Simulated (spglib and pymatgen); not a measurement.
Space group P6₃/mmc (No. 194); a = b = 8.6462 Å, c = 8.6567 Å, α = β = 90.00°, γ = 120.00°

```json
[
 {"atom": "Hf", "site": "6h", "symmetry": "mm2", "x": "0.5391", "y": "0.0783", "z": "0.2500"},
 {"atom": "Hf", "site": "12k", "symmetry": ".m.", "x": "0.1968", "y": "0.3936", "z": "0.0439"},
 {"atom": "Ge", "site": "2c", "symmetry": "-6m2", "x": "0.3333", "y": "0.6667", "z": "0.2500"},
 {"atom": "Mo", "site": "2a", "symmetry": "-3m.", "x": "0.0000", "y": "0.0000", "z": "0.0000"},
 {"atom": "Mo", "site": "6h", "symmetry": "mm2", "x": "0.2197", "y": "0.1099", "z": "0.2500"}
]
```

Task: Compute the powder pattern for Cu Kα radiation (λ = 1.54184 Å).

Result: Simulated powder pattern, Cu Kα, λ = 1.54184 Å (kinematic, ideal powder, no thermal factors, no anomalous dispersion; the 30 strongest lines at most, above 1 %, up to 2θ = 90°):

| 2θ (°) | d (Å) | I/Imax (%) | hkl |
|---|---|---|---|
| 31.60 | 2.832 | 45 | (2 0 -2 2) |
| 31.61 | 2.830 | 16 | (2 1 -3 0) |
| 33.27 | 2.693 | 22 | (1 0 -1 3) |
| 33.31 | 2.690 | 9.2 | (2 1 -3 1) |
| 35.98 | 2.496 | 18 | (3 0 -3 0) |
| 37.50 | 2.398 | 53 | (3 0 -3 1) |
| 37.99 | 2.369 | 100 | (2 1 -3 2) |
| 39.43 | 2.286 | 38 | (2 0 -2 3) |
| 41.74 | 2.164 | 20 | (0004) |
| 41.79 | 2.162 | 29 | (2 2 -4 0) |
| 46.99 | 1.934 | 5.5 | (2 2 -4 2) |
| 53.33 | 1.718 | 5.8 | (3 2 -5 0) |
| 56.26 | 1.635 | 4.1 | (3 0 -3 4) |
| 57.39 | 1.606 | 4.5 | (4 1 -5 1) |
| 58.76 | 1.571 | 6.9 | (2 0 -2 5) |
| 58.80 | 1.570 | 4.2 | (4 0 -4 3) |
| 60.54 | 1.529 | 8.2 | (2 2 -4 4) |
| 61.97 | 1.498 | 4.9 | (5 0 -5 0) |
| 62.97 | 1.476 | 27 | (3 2 -5 3) |
| 64.68 | 1.441 | 13 | (3 3 -6 0) |
| 65.63 | 1.423 | 27 | (3 0 -3 5) |
| 66.01 | 1.415 | 28 | (5 0 -5 2) |
| 77.24 | 1.235 | 4.0 | (6 0 -6 1) |
| 77.55 | 1.231 | 4.8 | (4 3 -7 0) |
| 78.46 | 1.219 | 5.4 | (5 1 -6 3) |
| 79.99 | 1.199 | 9.0 | (3 3 -6 4) |
| 80.89 | 1.188 | 7.3 | (4 1 -5 5) |
| 80.95 | 1.188 | 4.3 | (5 2 -7 1) |
| 81.25 | 1.184 | 7.1 | (4 3 -7 2) |
| 82.07 | 1.174 | 6.8 | (2 0 -2 7) |

Structure: Materials Project mp-1193359, relaxed with DFT. (spglib and pymatgen; tolerance 0.01 Å.)
